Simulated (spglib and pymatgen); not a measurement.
## Gd$_{3}$CuGeS$_{7}$: a form to analyse

A powder of Gd3CuGeS7 is hexagonal.

Simulated powder pattern, Mo Kα, λ = 0.71073 Å (kinematic, ideal powder, no thermal factors, no anomalous dispersion; the 18 strongest lines at most, above 1 %, up to 2θ = 45°):

| 2θ (°) | I/Imax (%) |
|---|---|
| 8.42 | 16 |
| 9.42 | 17 |
| 10.74 | 27 |
| 11.73 | 100 |
| 12.47 | 24 |
| 13.99 | 27 |
| 14.77 | 19 |
| 15.79 | 16 |
| 16.35 | 48 |
| 16.89 | 20 |
| 17.02 | 36 |
| 18.42 | 33 |
| 18.78 | 40 |
| 21.58 | 30 |
| 22.10 | 24 |
| 22.81 | 23 |
| 23.11 | 18 |
| 30.02 | 20 |

Q: Assign Miller indices and find the cell.

A: Centring P, a = b = 9.9964 Å, c = 5.8360 Å, α = β = 90.00°, γ = 120.00°. Lines: 8.42° (1 0 -1 1), 9.42° (2 0 -2 0), 10.74° (1 1 -2 1), 11.73° (2 0 -2 1), 12.47° (2 1 -3 0)+(1 2 -3 0), 13.99° (0002), 14.77° (1 0 -1 2), 15.79° (3 0 -3 1), 16.35° (2 2 -4 0), 16.89° (2 0 -2 2), 17.02° (3 1 -4 0)+(1 3 -4 0), 18.42° (1 3 -4 1)+(3 1 -4 1), 18.78° (2 1 -3 2)+(1 2 -3 2), 21.58° (2 2 -4 2)+(1 0 -1 3), 22.10° (3 1 -4 2)+(1 3 -4 2), 22.81° (4 1 -5 1)+(1 4 -5 1), 23.11° (2 0 -2 3), 30.02° (1 5 -6 2)+(5 1 -6 2). The structure behind the pattern has space group P6₃ (No. 173); the lines alone need not fix it.

Coordinates from mp-573114 of the Materials Project (computed, not measured). Worked out with spglib and pymatgen to 0.01 Å.
